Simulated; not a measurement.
# Stack of 2H-ZrBr2 under alpha-Ga2S3 ferroelectric layer, upper layer turned by 180° in a perpendicular field

Aim: how the stack of 2H-ZrBr2 under alpha-Ga2S3 ferroelectric layer, upper layer turned by 180° screens a field along its normal, and what the field does to its bands. A positive field points along +c.

Method: plane-wave DFT, PBE-D3(BJ), built-in PAW.

## 1. The starting structure

The cell holds 8 atoms: 2 Br, 1 Zr, 3 S and 2 Ga. Its edges and angles: a = 3.724 Å, b = 3.724 Å, c = 57.046 Å, α = 90.0°, β = 90.0°, γ = 120.0°. Regions: layer 1: 2H-ZrBr2, 3 atoms (2 Br and 1 Zr); layer 2: alpha-Ga2S3 ferroelectric layer, 5 atoms (3 S and 2 Ga). Vacuum lies along c.

## 2. Relaxing the slab

The starting cell is a guess, so the in-plane lattice and the atoms are relaxed first, with the slab cut off from its images along the normal.

Input file input.yaml:

```yaml
crystal:
  lattice:
    - [3.72415, 0.0, 0.0]
    - [-1.862075, 3.2252085075, 0.0]
    - [0.0, 0.0, 57.0458245375]
  atoms:
    - { symbol: Br, position: [0.3333333333, 0.6666666667, 0.3856548692] }
    - { symbol: Zr, position: [0.0, 0.0, 0.4184490227] }
    - { symbol: Br, position: [0.3333333333, 0.6666666667, 0.4512431762] }
    - { symbol: S, position: [0.3333333333, 0.6666666667, 0.5055854532] }
    - { symbol: Ga, position: [0.0, 0.0, 0.5253503462] }
    - { symbol: S, position: [0.0, 0.0, 0.5651429168] }
    - { symbol: Ga, position: [0.6666666667, 0.3333333333, 0.5924329224] }
    - { symbol: S, position: [0.3333333333, 0.6666666667, 0.6143451308] }
  periodic: [true, true, false]
kpoints:
  mp_grid: { grid: [12, 12, 1] }
hamiltonian:
  xc: pbe
  dispersion: d3bj
scf:
  occupations: { method: fermi_dirac, width: 0.05 }
  convergence: { dr2_threshold: 1.0e-09 }
relax:
  f_tol: 0.004
  max_steps: 90
  cell: {}
output:
  write_potential: true
  write_density: true
  volumetric_format: npy
```

Started as:

```console
$ dft run input.yaml --threads 4 --pin off --max-ram 6144MiB --backend cpu --events-out ev --progress --plain --runs-dir out
```

Numbers of over 12 decimals in the logs are rounded to 6 here.

What it wrote:

```text
Warning: relax.cell: scf.convergence.dr2_threshold = 1e-9 eV is looser than the 1.5062792208e-10 eV advised for a relaxation that steers and ends on the stress (1e-10 eV for each atom of the cell: 8, times the square of relax.cell.stress_2d_tol = 0.05 N/m over 23.0 Å (the atoms' height at the walk's start and 5 Å past either face), 2.170e-2 GPa, over a crystal's default 0.05). What an SCF threshold leaves in a stress goes as its square root, and in the free energy as the threshold itself, and one threshold admits the most on a small cell: [figures from the program's tests cut] Set scf.convergence.dr2_threshold to 1.5062792208e-10 eV or tighter. [rest of the remark cut]
Engine: dft, x86_64-unknown-linux-gnu
Pseudopotentials: kind: paw
Pseudopotential: Br, paw, valence charge 7, recommended cutoff 420 eV (normal), Br.paw
Pseudopotential: Zr, paw, valence charge 12, recommended cutoff 420 eV (normal), Zr.paw
Pseudopotential: S, paw, valence charge 6, recommended cutoff 420 eV (normal), S.paw
Pseudopotential: Ga, paw, valence charge 13, recommended cutoff 420 eV (normal), Ga.paw
Functional definition: PBE
  parameter kappa = 0.804
  parameter beta = 0.066725
  exchange = pbe_x(kappa = kappa, mu = beta*pi^2/3)
  correlation = pbe_c(beta = beta)
Crystal: 8 atoms, lattice volume = 685.187 Å³
Basis set: ecut = 420 eV, 13499 PW (Γ), exchange–correlation on 50×50×768 points (8 copies of the dense FFT grid, shifted against one another)
Bands: 43, of which v1, the nominal top of the filled ones, is band 35 counted from 1 (34 counted from 0)
Symmetry: 6 space group operations
Space group: P3m1 (ITA 156), of the structure as read, at distance tolerance 8.8e-5 Å
k-points: 19 of 144 (time reversal used)
Non-local potential: Br, projectors of the file, l = 0: 2, l = 1: 2, l = 2: 2
Non-local potential: Zr, projectors of the file, l = 0: 3, l = 1: 2, l = 2: 2, l = 3: 2
Non-local potential: S, projectors of the file, l = 0: 2, l = 1: 2, l = 2: 2
Non-local potential: Ga, projectors of the file, l = 0: 2, l = 1: 2, l = 2: 3, l = 3: 1
PAW form: soft (Blöchl's): semilocal exchange-correlation on the pseudo side does not see the compensation charge
PAW one-centre angular grid: Br, 110 points (default); XC on 64 Gauss nodes
PAW one-centre angular grid: Zr, 590 points (default); XC on 64 Gauss nodes
PAW one-centre angular grid: S, 110 points (default); XC on 64 Gauss nodes
PAW one-centre angular grid: Ga, 590 points (default); XC on 64 Gauss nodes
Initial density: superposition of atomic densities (neutral atoms: chi_scale 0, normalization atom), corrected by the library's trained network
Initial wavefunctions: pseudopotential atomic-orbital guess
Functional: x = pbe(κ = 0.804, μ = 0.219515), c = pbe(β = 0.066725)
SCF iter   1: F=—  HF=-20030.842804 eV  |F-HF|=—  |Δ(HF+E_count)|=         —  Δρ=1.44e-3  dr2=3.49e-2  ethr=1.77e-3  ⟨swp⟩=14.6  Hψ=5558  notcnv=0
preconditioner: auto → LDOS  [insulator: Δε(μ)=0.200 eV  Ē_g=11.497 eV  σ=0.050 eV  W_gap=0.75  n_scr=32 (ndim 8)  ℏωp=11.2 eV  f_vac=0.707  D(μ)=0.10/eV (n_scr^D=2)  ε∞_Penn≈1.9  β→1.0]
SCF iter   2: F=—  HF=-20030.871669 eV  |F-HF|=—  |Δ(HF+E_count)|=   2.89e-2  Δρ=1.92e-3  dr2=1.55e-1  ethr=4.98e-5  ⟨swp⟩=4.5  Hψ=2313  notcnv=0  defer=14
SCF iter   3: F=—  HF=-20030.846470 eV  |F-HF|=—  |Δ(HF+E_count)|=   2.52e-2  Δρ=3.99e-4  dr2=7.14e-3  ethr=4.98e-5  ⟨swp⟩=3.7  Hψ=1618  notcnv=0  defer=14
SCF iter   4: F=—  HF=-20030.845448 eV  |F-HF|=—  |Δ(HF+E_count)|=   1.02e-3  Δρ=1.87e-4  dr2=1.84e-3  ethr=1.02e-5  ⟨swp⟩=3.0  Hψ=1632  notcnv=0  defer=14
SCF iter   5: F=—  HF=-20030.845236 eV  |F-HF|=—  |Δ(HF+E_count)|=   2.11e-4  Δρ=5.78e-5  dr2=8.02e-5  ethr=2.62e-6  ⟨swp⟩=2.5  Hψ=1189  notcnv=0  defer=14
SCF iter   6: F=—  HF=-20030.845295 eV  |F-HF|=—  |Δ(HF+E_count)|=   5.83e-5  Δρ=2.08e-5  dr2=2.71e-5  ethr=1.15e-7  ⟨swp⟩=3.1  Hψ=1609  notcnv=0  defer=14
SCF iter   7: F=—  HF=-20030.845289 eV  |F-HF|=—  |Δ(HF+E_count)|=   5.97e-6  Δρ=1.23e-5  dr2=9.22e-6  ethr=3.87e-8  ⟨swp⟩=2.4  Hψ=1256  notcnv=0  defer=14
SCF iter   8: F=—  HF=-20030.845289 eV  |F-HF|=—  |Δ(HF+E_count)|=   2.23e-8  Δρ=4.94e-6  dr2=6.62e-7  ethr=1.32e-8  ⟨swp⟩=2.7  Hψ=1167  notcnv=0  defer=14
SCF iter   9: F=—  HF=-20030.845472 eV  |F-HF|=—  |Δ(HF+E_count)|=   1.84e-4  Δρ=2.46e-6  dr2=1.65e-7  ethr=9.46e-10  ⟨swp⟩=2.9  Hψ=1603  notcnv=0  defer=14
SCF iter  10: F=—  HF=-20030.845472 eV  |F-HF|=—  |Δ(HF+E_count)|=   6.70e-8  Δρ=8.98e-7  dr2=1.33e-8  ethr=2.36e-10  ⟨swp⟩=2.5  Hψ=1206  notcnv=0  defer=14
SCF iter  11: F=—  HF=-20030.845472 eV  |F-HF|=—  |Δ(HF+E_count)|=   3.84e-9  Δρ=3.21e-7  dr2=1.22e-9  ethr=1.89e-11  ⟨swp⟩=3.4  Hψ=1785  notcnv=0  defer=14
SCF iter  12: F=-20030.845472 eV  HF=-20030.845472 eV  |F-HF|=3.42e-9  |Δ(HF+E_count)|=   1.72e-9  Δρ=1.39e-7  dr2=1.53e-10  ethr=1.43e-12  ⟨swp⟩=11.3  Hψ=6535  notcnv=0
SCF 1 converged in 12 iterations: F = -20030.845472 eV  dr2 = 1.53e-10
  greatest PAW one-centre occupation: 0.996 electrons in one spin orbital (limit 2), on the Ga atom at site 6 (counted from 0), in its partial waves of l = 2
relax step   1: F+E_penalty+E_count = -20030.84547233 eV  Δ(F+E_penalty+E_count) = +0.000e0 eV  max|allowed force component| = 1.337e0 eV/Å  Δτ_max = 0.0000 Å  P = -11.529 N/m  Ω = 685.187 Å³  fix = [c, alpha, beta]  reactions: c -0.000 N/m  (12 SCF iters, accepted)
Crystal: 8 atoms, lattice volume = 658.905 Å³
Basis set: ecut = 420 eV, 12659 PW (Γ), exchange–correlation on 50×50×768 points (8 copies of the dense FFT grid, shifted against one another)
Initial density: handed on by an earlier stage of this run
Initial wavefunctions: those handed on with the density
iter 1 solved again at ethr=4.33e-4 eV; its pass at ethr=3.10e-3 eV (dr2=3.03e-1 eV) is discarded
SCF iter   1: F=—  HF=-20031.426883 eV  |F-HF|=—  |Δ(HF+E_count)|=         —  Δρ=4.67e-3  dr2=3.06e-1  ethr=4.33e-4  ⟨swp⟩=2.2  Hψ=6196  notcnv=0
preconditioner: auto → Resta (q_TF=auto, 1.878 Å⁻¹)  ε∞=1.9  [insulator: Δε(μ)=0.552 eV  Ē_g=11.894 eV  σ=0.050 eV  W_gap=0.99  n_scr=34 (ndim 8)  ℏωp=11.4 eV  f_vac=0.712  D(μ)=0.00/eV (n_scr^D=0)  ε∞_Penn≈1.9  vacuum switching on, ρ_ref=1.0e-2 e/Å³]
SCF iter   2: F=—  HF=-20031.380519 eV  |F-HF|=—  |Δ(HF+E_count)|=   4.64e-2  Δρ=2.18e-3  dr2=1.06e-1  ethr=4.33e-4  ⟨swp⟩=3.8  Hψ=1678  notcnv=0  defer=1
preconditioner: auto → LDOS  [metal: Δε(μ)=0.016 eV  Ē_g=12.109 eV  σ=0.050 eV  W_gap=0.08  n_scr=34 (ndim 8)  ℏωp=11.4 eV  f_vac=0.712  D(μ)=0.50/eV (n_scr^D=6)  β→1.0]
[...]
relax step   6: F+E_penalty+E_count = -20031.50057476 eV  Δ(F+E_penalty+E_count) = -1.618e-3 eV  max|allowed force component| = 1.440e-2 eV/Å  Δτ_max = 0.0059 Å  P = +0.385 N/m  Ω = 628.463 Å³  energy of the carried Pulay correction = +2.268e-3 eV  fix = [c, alpha, beta]  reactions: c +0.000 N/m  (11 SCF iters, accepted)
[...]
relax step   7: F+E_penalty+E_count = -20031.50181365 eV  Δ(F+E_penalty+E_count) = -1.239e-3 eV  max|allowed force component| = 2.948e-2 eV/Å  Δτ_max = 0.0636 Å  P = +0.025 N/m  Ω = 629.728 Å³  energy of the carried Pulay correction = +2.215e-3 eV  fix = [c, alpha, beta]  reactions: c +0.000 N/m  (12 SCF iters, accepted)
[...]
relax step   8: F+E_penalty+E_count = -20031.50198798 eV  Δ(F+E_penalty+E_count) = -1.743e-4 eV  max|allowed force component| = 7.339e-3 eV/Å  Δτ_max = 0.0120 Å  P = +0.019 N/m  Ω = 630.101 Å³  energy of the carried Pulay correction = +2.199e-3 eV  fix = [c, alpha, beta]  reactions: c +0.000 N/m  (11 SCF iters, accepted)
[...]
relax step   9: F+E_penalty+E_count = -20031.50200337 eV  Δ(F+E_penalty+E_count) = -1.539e-5 eV  max|allowed force component| = 1.683e-3 eV/Å  Δτ_max = 0.0020 Å  P = +0.002 N/m  Ω = 630.057 Å³  energy of the carried Pulay correction = +2.201e-3 eV  fix = [c, alpha, beta]  reactions: c +0.000 N/m  (8 SCF iters, accepted)
Basis set: ecut = 420 eV, 12137 PW (Γ), exchange–correlation on 48×48×768 points (8 copies of the dense FFT grid, shifted against one another)
Initial wavefunctions: pseudopotential atomic-orbital guess (no wavefunctions were taken with the density)
iter 1 solved again at ethr=1.82e-7 eV; its pass at ethr=3.10e-3 eV (dr2=1.27e-4 eV) is discarded
SCF iter   1: F=—  HF=-20031.499380 eV  |F-HF|=—  |Δ(HF+E_count)|=         —  Δρ=4.32e-5  dr2=3.26e-6  ethr=1.82e-7  ⟨swp⟩=6.3  Hψ=9629  notcnv=0
preconditioner: auto → LDOS  [insulator: Δε(μ)=0.328 eV  Ē_g=12.114 eV  σ=0.050 eV  W_gap=0.92  n_scr=34 (ndim 8)  ℏωp=11.6 eV  f_vac=0.704  D(μ)=0.06/eV (n_scr^D=2)  ε∞_Penn≈1.9  β→1.0]
SCF iter   2: F=—  HF=-20031.499645 eV  |F-HF|=—  |Δ(HF+E_count)|=   2.65e-4  Δρ=2.95e-5  dr2=2.65e-6  ethr=4.66e-9  ⟨swp⟩=3.2  Hψ=2056  notcnv=0
SCF iter   3: F=—  HF=-20031.499642 eV  |F-HF|=—  |Δ(HF+E_count)|=   2.51e-6  Δρ=1.67e-5  dr2=1.53e-6  ethr=3.78e-9  ⟨swp⟩=2.2  Hψ=1406  notcnv=0
SCF iter   4: F=—  HF=-20031.499641 eV  |F-HF|=—  |Δ(HF+E_count)|=   1.33e-6  Δρ=5.82e-6  dr2=1.90e-7  ethr=2.19e-9  ⟨swp⟩=2.9  Hψ=1686  notcnv=0
SCF iter   5: F=—  HF=-20031.499641 eV  |F-HF|=—  |Δ(HF+E_count)|=   1.71e-7  Δρ=1.09e-6  dr2=1.49e-8  ethr=2.72e-10  ⟨swp⟩=2.8  Hψ=1799  notcnv=0
SCF iter   6: F=-20031.499641 eV  HF=-20031.499641 eV  |F-HF|=2.17e-9  |Δ(HF+E_count)|=   6.15e-9  Δρ=2.72e-7  dr2=5.45e-10  ethr=1.43e-12  ⟨swp⟩=16.1  Hψ=8884  notcnv=0
SCF 10 converged in 6 iterations: F = -20031.499641 eV  dr2 = 5.45e-10
relax step  10: F+E_penalty+E_count = -20031.49964055 eV  Δ(F+E_penalty+E_count) = +2.363e-3 eV  max|allowed force component| = 1.722e-3 eV/Å  Δτ_max = 0.0000 Å  P = +0.004 N/m  Ω = 630.057 Å³  fix = [c, alpha, beta]  reactions: c +0.000 N/m  stress off target by 3.69e-3 N/m on what of the cell is left free  SCF on the basis re-selected at this cell (its energy is not comparable with the rows above)  (6 SCF iters)
basis re-selected at this cell: Δ(F+E_penalty+E_count) = +2.363e-3 eV, ΔP = +0.002 N/m vs the last step (what re-selecting the basis moved, of the pressure what is left beyond the Pulay correction that the steps carried, after the strain that the cell walked since its last selection, with what the two solves' SCF thresholds leave and, on support functions, any second-order correction that the steps lacked; it is no measure of the basis error at this ecutwfc). The dense FFT grid was sized anew with the basis: this SCF ran on 24×24×384 points, the steps before it on 25×25×384, so part of this shift can come from that change (see relax.cell in the input reference). [rest of the remark cut]
WARN: The output density's exchange-correlation potential varies sharply where the density is thin. Do not read a vacuum level from v_tot or v_xc, or from such a field of the output density. On a cell that repeats whose density bears no net charge and no dipole along the vacuum's axis use v_es (v_loc + v_h of the components); under efield.dipole_correction with no amplitude use v_es + v_field, which holds any externa [...]
SCF converged after 6 iterations
Free energy (F): -20031.499641 eV
Harris-Foulkes:  -20031.499641 eV  (|F-HF|=2.17e-9)
Internal energy: -20031.498860 eV  (E = F + TS)
E sigma→0 (E₀):  -20031.499250 eV
Entropy (-TS):   -0.000781 eV (-0.098 meV/atom)
Fermi energy:    -4.341498 eV
--- Per-component energies (eV) ---
  E_band       = -1195.953128
  E_kinetic    = 1153.320242
  E_local      = -370277.023278  (includes V_loc(G=0)·N_el)
  E_nonlocal   = 1161.763317
  E_hartree    = 184247.271606
  E_xc         = -1119.364652
  E_vxc        = -775.792768  (∫ρ·V_xc dr)
  E_paw        = -13233.072874  (= ΣΔE_a)
  E_vpaw       = -952.758774  (= ΣTr[D̂ρ^β])
  E_aug_tail   = -0.000203  (compensation charges beyond the density's cutoff)
  E_ewald      = 178037.799352
  E_disp       = -2.192369  (pairwise vdW)
  E_smearing   = -0.000781  (= −TS)
  E_closure    = -0.000000  (closes the sum)
  Σ components = -20031.499641   (vs F -20031.499641, Δ=0.00e0)
--- Forces (eV/Å), atoms counted from 1 ---
  atom   1  Br    -0.00000000    -0.00000000     0.00007519
  atom   2  Zr     0.00000000    -0.00000000     0.00001627
  atom   3  Br    -0.00000000    -0.00000000     0.00022993
  atom   4  S      0.00000000     0.00000000    -0.00029021
  atom   5  Ga     0.00000000    -0.00000000     0.00148719
  atom   6  S      0.00000000     0.00000000    -0.00172192
  atom   7  Ga     0.00000000     0.00000000     0.00026995
  atom   8  S      0.00000000    -0.00000000    -0.00006405
  max |Σ_I F_I| component: 2.35e-6 eV/Å
--- 2D stress c σ (N/m, compression-positive) ---
        0.003687      -0.000000       0.000000
       -0.000000       0.003687      -0.000000
        0.000000      -0.000000       0.000000
  P = ½ c Tr σ = 0.0037 N/m
--- Band table (eV; the first three rows and the last of 19) ---
  k-point 0: bands = [... 31 lower, -6.2545, -6.1292, -6.1292, -4.9840, -4.0762, -3.3228, -3.3228, -2.7616, ... 4 higher]
  k-point 1: bands = [... 31 lower, -6.5508, -6.3287, -5.9870, -4.9818, -3.7202, -3.4011, -3.2742, -2.8253, ... 4 higher]
  k-point 2: bands = [... 31 lower, -6.9810, -6.8168, -5.9556, -5.0617, -3.5144, -3.2305, -3.1047, -2.8385, ... 4 higher]
  k-point 18: bands = [... 31 lower, -8.4543, -7.9662, -6.4567, -4.4842, -3.5421, -2.7681, -2.6899, -2.4151, ... 4 higher]
  the weakly bound empty levels are not read free of the cell's end (no_gap_told)
--- Relaxed structure (9 steps of the walk, 8 accepted, 1 SCFs on fresh bases) ---
  F+E_penalty+E_count = -20031.49964055 eV   max|allowed force component| = 1.722e-3 eV/Å   (the final SCF, on the basis selected at the relaxed cell)
  cell:  # Å, volume = 630.0566 Å³
    - [3.571186, 0.0, 0]
    - [-1.785593, 3.092738, 0]
    - [0, 0, 57.0458245375]
  atoms:
    - { symbol: Br, position: [0.333333, 0.666667, 0.382336] }
    - { symbol: Zr, position: [-1.7700947583153016e-17, -2.0816681711721682e-17, 0.414146] }
    - { symbol: Br, position: [0.333333, 0.666667, 0.445883] }
    - { symbol: S, position: [0.333333, 0.666667, 0.510069] }
    - { symbol: Ga, position: [-2.2263869152805844e-18, -2.0816681711721676e-17, 0.528928] }
    - { symbol: S, position: [-4.622984096287967e-18, -2.0816681711721676e-17, 0.567500] }
    - { symbol: Ga, position: [0.666667, 0.333333, 0.594513] }
    - { symbol: S, position: [0.333333, 0.666667, 0.614828] }
```

It took 6.2 min on 4 threads of Intel Xeon at 2.50GHz (Skylake/Cascade Lake), shared host; peak memory 1.3 GiB; 23 min of CPU time.

The steps of the relaxation:

```csv
step,energy less that of the first step (eV),largest force component (eV/Å),volume (Å³)
1,0.0000,1.3371,685.19
2,-0.5216,0.5277,658.90
3,-0.6390,0.1601,640.88
4,-0.6535,0.0711,626.89
5,-0.6531,0.1027,626.29
6,-0.6551,0.0144,628.46
7,-0.6563,0.0295,629.73
8,-0.6565,0.0073,630.10
9,-0.6565,0.0017,630.06
10*,-0.6542,0.0017,630.06
```

Relaxation steps marked * repeat the geometry before them on a plane-wave basis chosen anew for their cell, so energy and pressure can jump there. Relaxation step 5 was tried and not accepted.

Forces are held to the 6 operations that the run works with; a distortion that breaks them can't arise in this run.

```csv
cell as run,before,after,change
a (Å),3.724,3.571,-4.1 %
b (Å),3.724,3.571,-4.1 %
```

The atoms that moved most (Å, along periodic axes as changes of fractional coordinates times the final cell, across vacuum about the mean position):

```csv
atom,dx,dy,dz,length
Br3,0.000,0.000,-0.306,0.306
S4,0.000,0.000,0.256,0.256
Zr2,0.000,0.000,-0.245,0.245
Ga5,0.000,0.000,0.204,0.204
Br1,0.000,0.000,-0.189,0.189
S6,0.000,0.000,0.134,0.134
Ga7,0.000,0.000,0.119,0.119
S8,0.000,0.000,0.028,0.028
```

This step gave:

- energy at zero smearing: -20031.4993 eV

The lattice constant a goes from 3.724 to 3.571 Å.

(Part 1 of 2 ends here.)

[Logs are printed without paths, hosts, clocks, repeated set-up lines and the standing remarks that a program may print on its own settings, such as how far it seeks lower states.]

[Hosts, paths, dates, database ids (printed as entryN), source tags and the programs' standing remarks are cut or masked in the printed files.]

[Maps of the electrostatic potential energy from the program leave out the sawtooth potential of an applied field or a dipole correction, so their vacuum need not be flat; planar profiles and work functions include it.]
